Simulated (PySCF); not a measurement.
C2H9NOSi2, SMILES [SiH2]1[Si@@H](N)OCC1. Geometry optimised at PBE-D3(BJ)/def2-SVP. The structure was generated by enumeration; whether it is a known compound was not checked. The values are those of a single conformer.

Computed equilibrium geometry at PBE-D3(BJ)/def2-SVP (PySCF confirms it by a frequency run) as a Z-matrix (one conformer of several):
```
Si
O 1 1.7110
C 2 1.4236 1 120.19
H 3 1.1120 2 107.35 1 -161.53
H 3 1.1171 4 106.51 2 118.11
C 3 1.5449 4 110.49 5 118.65
H 6 1.1094 3 111.01 4 -69.81
H 6 1.1117 7 107.40 3 -119.90
N 1 1.7318 2 114.71 3 134.59
H 9 1.0227 1 119.96 2 -62.78
H 9 1.0232 10 110.66 1 -145.03
H 1 1.5030 2 109.26 3 -107.89
Si 6 1.9180 7 113.75 8 -118.38
H 13 1.5050 6 112.43 7 87.40
H 13 1.5072 14 109.03 6 124.70
```
